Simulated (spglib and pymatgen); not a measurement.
Space group Ibam (No. 72); a = 7.469 Å, b = 9.613 Å, c = 5.024 Å, α = β = γ = 90.00°

| atom | site | symmetry | x | y | z |
|---|---|---|---|---|---|
| Dy | 8j | ..m | 0.3429 | 0.1447 | 0.0000 |
| Fe | 4a | 222 | 0.0000 | 0.0000 | 0.2500 |
| C | 8j | ..m | 0.1627 | 0.3718 | 0.0000 |
| C | 8j | ..m | 0.1649 | 0.0776 | 0.5000 |

Question: List all atoms of the conventional cell.

Answer: 28 atoms, in fractional coordinates:

| atom | x | y | z |
|---|---|---|---|
| Dy | 0.1571 | 0.3553 | 0.5000 |
| Dy | 0.1571 | 0.6447 | 0.0000 |
| Dy | 0.3429 | 0.1447 | 0.0000 |
| Dy | 0.3429 | 0.8553 | 0.5000 |
| Dy | 0.6571 | 0.1447 | 0.5000 |
| Dy | 0.6571 | 0.8553 | 0.0000 |
| Dy | 0.8429 | 0.3553 | 0.0000 |
| Dy | 0.8429 | 0.6447 | 0.5000 |
| Fe | 0.0000 | 0.0000 | 0.2500 |
| Fe | 0.0000 | 0.0000 | 0.7500 |
| Fe | 0.5000 | 0.5000 | 0.2500 |
| Fe | 0.5000 | 0.5000 | 0.7500 |
| C | 0.1627 | 0.3718 | 0.0000 |
| C | 0.1627 | 0.6282 | 0.5000 |
| C | 0.3373 | 0.1282 | 0.5000 |
| C | 0.3373 | 0.8718 | 0.0000 |
| C | 0.6627 | 0.1282 | 0.0000 |
| C | 0.6627 | 0.8718 | 0.5000 |
| C | 0.8373 | 0.3718 | 0.5000 |
| C | 0.8373 | 0.6282 | 0.0000 |
| C | 0.1649 | 0.0776 | 0.5000 |
| C | 0.1649 | 0.9224 | 0.0000 |
| C | 0.3351 | 0.4224 | 0.0000 |
| C | 0.3351 | 0.5776 | 0.5000 |
| C | 0.6649 | 0.4224 | 0.5000 |
| C | 0.6649 | 0.5776 | 0.0000 |
| C | 0.8351 | 0.0776 | 0.0000 |
| C | 0.8351 | 0.9224 | 0.5000 |

Structure: Materials Project mp-1104250, relaxed with DFT. (spglib and pymatgen; tolerance 0.01 Å.)
